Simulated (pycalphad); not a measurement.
Computed with pycalphad from the COST 507 light-alloy database (1999), at 1 atm. These are 1990s assessments: newer ones move some temperatures and phases. Diffusion is slow at the low end, where real alloys seldom reach equilibrium.

Molar enthalpy of Mn-79.22Ti (wt.%) in equilibrium (SER reference):

```
T (K)  H (kJ/mol)            phases
-----  ----------  ----------------
2150        76.88            liquid
2070        73.15            liquid
1990        69.42            liquid
1910        65.69            liquid
1830        61.98            liquid
1750        58.32            liquid
1710        56.51            liquid
1670        52.67      liquid + bcc
1590        44.32      bcc + liquid
1550        40.45               bcc
1510        39.06               bcc
1430        36.32               bcc
1350        33.65               bcc
1270        31.04               bcc
1190        28.48               bcc
1110        25.97               bcc
1030        23.50               bcc
950         21.07               bcc
870         18.65  bcc + ALPHA_TIMN
790         12.12  hcp + ALPHA_TIMN
710          9.59  hcp + ALPHA_TIMN
630          7.14  hcp + ALPHA_TIMN
550          4.77  hcp + ALPHA_TIMN
```

Cooling from 1710 K to 1550 K, across the freezing range, releases 16.1 kJ/mol, or 327 J/g. The slope is 45 J/(mol K) in the liquid and 35 J/(mol K) just below the solidus, where it includes any heat of precipitation. Liquidus 1696 K, solidus 1553 K. Changes were sought between steps of 40 K, so a narrower field can be missed.

Database names, with the compositions (at.%) that they take in these runs: ALPHA_TIMN: Mn 50 Ti 50.
